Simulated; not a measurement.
Input file for the program: R-CCSD(T)/aug-cc-pVDZ on CH3NO (SMILES NC=O) with ghost functions, monomers drawn apart or pushed together.

Input for the program:
```yaml
crystal:
  periodic: [false, false, false]
  atoms:
    - {symbol: N, position_ang: [-0.48467048, -0.63268830, 5.82009407]}
    - {symbol: C, position_ang: [0.47992791, 0.28204876, 6.06660404]}
    - {symbol: O, position_ang: [1.10080485, 0.88471529, 5.21641858]}
    - {symbol: H, position_ang: [-0.72617163, -0.84799110, 4.86316801]}
    - {symbol: H, position_ang: [-0.96318676, -1.09669975, 6.57138574]}
    - {symbol: H, position_ang: [0.65717063, 0.43546773, 7.14653577]}
basis:
  gaussian:
    orbitals: aug-cc-pVDZ
    ghost_atoms:
      - {symbol: As, position_ang: [-0.02392984, -0.11654926, 0.02465880]}
      - {symbol: H, position_ang: [-0.03194475, 1.40128088, 0.02419695]}
      - {symbol: H, position_ang: [-0.13699291, -0.20692804, -1.49649197]}
      - {symbol: H, position_ang: [1.49145075, -0.20073349, 0.00587807]}
magnetization: {spin_polarized: false}
correlation: {method: ccsd_t, electrons: outside_noble_gas}
scf: {lower_state_search: off}
```

The log:

```
Functional definition: HF
[...]
these checks for a lower state are left out or cut short: stability, starts, cluster_reference, orbital_swaps, neighbouring_geometries, increment
integrals: 0.44 GiB planned
1387 factors; integrals over basis functions are off by at most 1.1e-3 eV
mean field: 0.35 GiB planned
mean field evaluation 1: about -4594.4759 eV, gradient 4.0e1 eV
mean field evaluation 2: about -4594.4767 eV, gradient 4.0e1 eV
mean field evaluation 4: about -4597.6812 eV, gradient 4.1e0 eV
mean field evaluation 8: about -4597.7357 eV, gradient 3.8e-1 eV
mean field -4597.73728214 eV, -168.9637286603 hartree, gradient 1.5e-6 eV, S^2 0.000000; 0 other end points of the search recorded, 0 dependent functions left out
3 core orbitals not correlated
reference -4597.73728214 eV, -168.9637286603 hartree; 9, 9 occupied and 147, 147 virtual orbitals, 1387 factors
second order -13.87634414 eV of doubles, -0.00000000 eV of singles
coupled cluster: 1.32 GiB planned
cycle   1  -13.84522421 eV  change    3.1e-2 eV  update   1.0e-1
cycle   2  -14.21757415 eV  change   -3.7e-1 eV  update   3.1e-2
cycle   3  -14.32791440 eV  change   -1.1e-1 eV  update   1.8e-2
cycle   4  -14.32436002 eV  change    3.6e-3 eV  update   4.9e-3
cycle   5  -14.32006320 eV  change    4.3e-3 eV  update   2.2e-3
cycle   6  -14.32057811 eV  change   -5.1e-4 eV  update   7.0e-4
cycle   7  -14.32056107 eV  change    1.7e-5 eV  update   2.9e-4
cycle   8  -14.32037604 eV  change    1.9e-4 eV  update   1.1e-4
cycle   9  -14.32035400 eV  change    2.2e-5 eV  update   4.2e-5
cycle  10  -14.32038499 eV  change   -3.1e-5 eV  update   1.9e-5
cycle  11  -14.32036613 eV  change    1.9e-5 eV  update   7.3e-6
perturbative correction -0.51814494 eV, -0.0190414753 hartree
Total energy: -4612.57579321 eV, -169.5090338844 hartree
Checks for a lower state left out: stability, starts, cluster_reference, orbital_swaps, neighbouring_geometries, increment
```

Self-consistency was reached.

Cost: around 50 core-seconds (rough).
